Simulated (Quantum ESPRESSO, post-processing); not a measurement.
# Complex bands of LiBeF3 (cubic perovskite type) under compression and tension, part 4 of 4

Wanted: energy, gap and decay constants of LiBeF3 (cubic perovskite type) over a range of lattice constants.

Quantum ESPRESSO 7.5; plane-wave DFT, PBE, GBRV ultrasoft pseudopotentials.

So far. Step 6 (Ground state, a = 3.571 Å): The run needed 9 iterations to bring the estimated error under 1e-09 Ry.

The structure was built from a prototype and need not be the compound's stable phase.

### Step 10. Ground state, a = 3.785 Å

Contents of a4.scf.in:

```
&control
  prefix = 'a4.scf'
  outdir = './out'
  pseudo_dir = './pseudo'
  calculation = 'scf'
  tprnfor = .true.
/
&system
  ibrav = 0
  nat = 5
  ntyp = 3
  ecutwfc = 40
  ecutrho = 200
  occupations = 'fixed'
  nbnd = 18
/
&electrons
  conv_thr = 1e-09
  mixing_beta = 0.6
  electron_maxstep = 120
/
ATOMIC_SPECIES
  Li  6.9400  li_pbe_v1.4.uspp.F.UPF
  F   18.9984  f_pbe_v1.4.uspp.F.UPF
  Be  9.0122  be_pbe_v1.4.uspp.F.UPF
CELL_PARAMETERS angstrom
  3.78500000000000 0.00000000000000 0.00000000000000
  0.00000000000000 3.78500000000000 0.00000000000000
  0.00000000000000 0.00000000000000 3.78500000000000
ATOMIC_POSITIONS crystal
  Li  0.000000000000 0.000000000000 0.000000000000
  F   0.500000000000 0.500000000000 0.000000000000
  Be  0.500000000000 0.500000000000 0.500000000000
  F   0.500000000000 0.000000000000 0.500000000000
  F   0.000000000000 0.500000000000 0.500000000000
K_POINTS automatic
  8 8 8 0 0 0
```

The run is started by

```sh
> OMP_NUM_THREADS=1 mpirun -n 2 pw.x -nk 2 -in a4.scf.in > a4.scf.out
```

Log:

```text
[banner, memory and clock lines left out]
Program PWSCF v.7.5 starts
[...]
Message from routine setup:
[...]
number of electrons       =        28.00
     number of Kohn-Sham states=           18
     kinetic-energy cutoff     =      40.0000  Ry
     charge density cutoff     =     200.0000  Ry
[...]
number of k points=    35
[...]
Dense  grid:    17461 G-vectors     FFT dimensions: (  36,  36,  36)
[...]
Starting wfcs are   22 randomized atomic wfcs
[...]
estimated scf accuracy    <       0.13916000 Ry
[...]
estimated scf accuracy    <       0.04975649 Ry
[...]
estimated scf accuracy    <       0.00197557 Ry
[...]
estimated scf accuracy    <       0.00013262 Ry
[...]
estimated scf accuracy    <       0.00000180 Ry
[...]
estimated scf accuracy    <       0.00000004 Ry
[...]
estimated scf accuracy    <          1.2E-09 Ry
[...]
highest occupied, lowest unoccupied level (ev):     0.2481    6.2667
!    total energy              =    -189.09137205 Ry
     estimated scf accuracy    <          2.0E-10 Ry
[...]
one-electron contribution =    -106.22040943 Ry
     hartree contribution      =      61.01134835 Ry
     xc contribution           =     -36.50375444 Ry
     ewald contribution        =    -107.37855653 Ry
     convergence has been achieved in   8 iterations
[...]
Total force =     0.000000     Total SCF correction =     0.000000
[...]
```

The job ended after 10 s (2 MPI ranks of Intel Xeon Platinum 8259CL at 2.50GHz (Skylake/Cascade Lake), shared host; peak memory 0.18 GiB).

Read from the output:

| Quantity | Value |
| --- | --- |
| free energy | -2572.7192 eV |
| valence top, on the run's zero | 0.2481 eV |
| conduction bottom, on the run's zero | 6.267 eV |
| gap by band count | 6.019 eV |

### Step 11. Complex band structure, a = 3.785 Å

Contents of a4.cbs.in:

```
&inputcond
  outdir = './out'
  prefixl = 'a4.scf'
  band_file = 'a4.cbs'
  ikind = 0
  ewind = 4.0
  epsproj = 1e-05
  nz1 = 7
  energy0 = 9.45
  denergy = -0.35
/
3
  0.00000000 0.00000000 1.00000000
  0.50000000 0.00000000 1.00000000
  0.50000000 0.50000000 1.00000000
31
```

The run is started by

```sh
> OMP_NUM_THREADS=1 mpirun -n 2 pwcond.x -in a4.cbs.in > a4.cbs.out
```

Log:

```text
[banner, memory and clock lines left out]
Program PWCOND v.7.5 starts
[citation notice left out]

[...]
./out/a4.scf.save/

     IMPORTANT: XC functional enforced from input :
     Exchange-correlation= PBE
                           (   1   4   3   4   0   0   0)
     Any further DFT definition will be discarded
     Please, verify this is what you really want

     Reading collected, re-writing distributed wavefunctions

===== INPUT FILE containing the left lead =====

     GEOMETRY:

     lattice parameter (alat)  =       7.1526  a.u.
[...]
0.1489615  -0.0000000  -0.7000000
   0.1489615  -0.0000000  -0.7000000
 Left moving states:
   k1(2pi/a)   k2(2pi/a)   E-Ef (eV)
  -0.1489616  -0.0000000  -0.7000000
  -0.1489616  -0.0000000  -0.7000000

---  E-Ef =   -1.0500000  k =    0.5000000   0.5000000
---  ie =         31  ik =          3
 Nchannels of the left tip =            3
 Right moving states:
   k1(2pi/a)   k2(2pi/a)   E-Ef (eV)
   0.0464957  -0.0000000  -1.0500000
   0.0464957  -0.0000000  -1.0500000
   0.4901451  -0.0000000  -1.0500000
 Left moving states:
   k1(2pi/a)   k2(2pi/a)   E-Ef (eV)
  -0.0464957  -0.0000000  -1.0500000
  -0.0464957  -0.0000000  -1.0500000
  -0.4901451   0.0000000  -1.0500000

[...]
```

The job ended after 2 min (2 MPI ranks; peak memory 0.15 GiB).

Read from the output:

- peak of the smallest κ at the zone centre: 0.553 Å⁻¹
- peak of the smallest κ at (1/2, 0): 0.763 Å⁻¹

K across = (0, 0) in the cell's reciprocal vectors; values within 0.0025 1/Å of each other count once, columns are sorted by size at each energy, a dash where no further value was kept. The Im kz of the slowest decaying states by energy, zero at the highest filled level of the SCF mesh:

| energy (eV) | decay 1 (Å⁻¹) | decay 2 (Å⁻¹) | decay 3 (Å⁻¹) |
| --- | --- | --- | --- |
| -1.05 | 0.343 | 1.04 | 1.54 |
| -0.70 | 0.178 | 0.19 | 0.505 |
| -0.35 | 0.234 | 0.394 | 0.554 |
| 0.00 | 0.35 | 0.557 | 0.686 |
| 0.35 | 0.42 | 0.663 | 0.765 |
| 0.70 | 0.469 | 0.743 | 0.82 |
| 1.05 | 0.503 | 0.807 | 0.86 |
| 1.40 | 0.527 | 0.862 | 0.89 |
| 1.75 | 0.542 | 0.91 | 0.914 |
| 2.10 | 0.551 | 0.932 | 0.952 |
| 2.45 | 0.553 | 0.946 | 0.99 |
| 2.80 | 0.549 | 0.957 | 1.02 |
| 3.15 | 0.54 | 0.965 | 1.06 |
| 3.50 | 0.525 | 0.971 | 1.09 |
| 3.85 | 0.504 | 0.975 | 1.12 |
| 4.55 | 0.442 | 0.977 | 1.17 |
| 4.90 | 0.397 | 0.975 | 1.20 |
| 5.25 | 0.338 | 0.972 | 1.20 |
| 5.60 | 0.256 | 0.968 | 1.15 |
| 5.95 | 0.106 | 0.962 | 1.11 |
| 6.30 | 0.956 | 1.06 | 1.30 |
| 6.65 | 0.948 | 1.02 | 1.27 |
| 7.00 | 0.939 | 0.969 | 1.25 |
| 7.35 | 0.918 | 0.929 | 1.23 |
| 7.70 | 0.866 | 0.918 | 1.20 |
| 8.05 | 0.809 | 0.905 | 1.18 |
| 8.40 | 0.747 | 0.892 | 1.16 |
| 8.75 | 0.072 | 0.678 | 0.877 |
| 9.10 | 0.073 | 0.601 | 0.861 |
| 9.45 | 0.509 | 0.844 | 1.05 |

### Step 12. The series side by side

Energy, gap and decay by lattice constant:

| a (Å) | energy over the lowest (eV a cell) | gap on the mesh (eV) | slowest κ at mid-gap (1/Å) | at k across | peak of κ at the zone centre (1/Å) |
| --- | --- | --- | --- | --- | --- |
| 3.357 | 0.224 | 8.34 | 0.647 | (1/2, 1/2) | 0.666 |
| 3.464 | 0.000 | 7.71 | 0.627 | the zone centre | 0.635 |
| 3.571 | 0.038 | 7.11 | 0.598 | the zone centre | 0.605 |
| 3.678 | 0.272 | 6.55 | 0.570 | the zone centre | 0.578 |
| 3.785 | 0.650 | 6.02 | 0.544 | the zone centre | 0.553 |

### Step 13. Worked from the printed numbers

Through 10 Å of barrier T ∝ exp(−2κd) is exp(−20 × 0.647) = 2.4e-06 at a = 3.357 Å and exp(−20 × 0.544) = 1.9e-05 at 3.785 Å, interfaces aside.

### Step 14. Results

| Item | Value |
| --- | --- |
| lattice constant of least energy | 3.499 Å |
| at a = 3.357 Å: gap, slowest decay at mid-gap | 8.34 eV, 0.647 1/Å |
| at a = 3.464 Å: gap, slowest decay at mid-gap | 7.71 eV, 0.627 1/Å |
| at a = 3.571 Å: gap, slowest decay at mid-gap | 7.11 eV, 0.598 1/Å |
| at a = 3.678 Å: gap, slowest decay at mid-gap | 6.55 eV, 0.570 1/Å |
| at a = 3.785 Å: gap, slowest decay at mid-gap | 6.02 eV, 0.544 1/Å |

In words: At a = 3.464 Å, the point nearest the energy minimum, the gap is 7.71 eV and the slowest state decays with κ = 0.627 1/Å at mid-gap (PBE, GBRV ultrasoft). A third-order Birch-Murnaghan fit puts the least energy at a = 3.499 Å. As the lattice grows from 3.36 to 3.79 Å the gap falls (8.34 to 6.02 eV) and the slowest decay at mid-gap falls (0.647 to 0.544 1/Å). The slowest decay moves between points: (1/2, 1/2) at 3.36 Å, the zone centre at 3.46 Å, the zone centre at 3.57 Å, the zone centre at 3.68 Å and the zone centre at 3.79 Å. In a two-band model κ at mid-gap is 0.5123 √(m* E_g/4) with m* in electron masses; the values here ask for m* of 0.75 to 0.78, while κ/E_g runs from 0.078 to 0.090 1/(Å eV). κ at mid-gap is interpolated between grid points. Where the gap is indirect this mass is a fitting number, not a band mass. The cubic structure is imposed; its stability was not tested, and many such compounds tilt or take other structures. Only three points across the current were solved, and the gap is that of the SCF mesh. A semilocal gap is too small, and so are decay constants deep inside it.

[Logs are printed without paths, hosts, clocks, repeated set-up lines and the standing remarks that a program may print on its own settings, such as how far it seeks lower states.]

[Hosts, paths, dates, database ids (printed as entryN), source tags and the programs' standing remarks are cut or masked in the printed files.]

[Maps of the electrostatic potential energy from the unnamed code leave out the sawtooth potential of an applied field or a dipole correction, so their vacuum need not be flat; planar profiles and work functions include it.]
